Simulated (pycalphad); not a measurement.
Source of the numbers: pycalphad with the COST 507 light-alloy database (1999); pressure 1 atm. The data set is of 1999 and partly superseded. Diffusion is slow at the low end, where real alloys seldom reach equilibrium.

Problem. How does the equilibrium phase assembly of Mg-0.6977Cu-7.33Al (wt.%) change on cooling from 777 °C to 77 °C?

Solution. 
```csv
T (°C),phases above,phases below
610.2,liquid,hcp + liquid
474.3,hcp + liquid,hcp + LAVES_C36 + liquid
467.0,hcp + LAVES_C36 + liquid,hcp + LAVES_C36
440.2,hcp + LAVES_C36,hcp + LAVES_C36 + QPHASE
435.2,hcp + LAVES_C36 + QPHASE,hcp + QPHASE
325.0,hcp + QPHASE,hcp + QPHASE + TAU
311.7,hcp + QPHASE + TAU,hcp + TAU
290.1,hcp + TAU,ALMG_GAMMA + hcp + TAU
```
Changes were sought between steps of 20 K, so a narrower field can be missed.

Database names, with the compositions (at.%) that they take in these runs: LAVES_C36: Al 37 Mg 33 Cu 30; QPHASE: Al 44 Mg 37 Cu 19; TAU: Al 48-50 Mg 40 Cu 10; ALMG_GAMMA: Mg 59 Al 41.
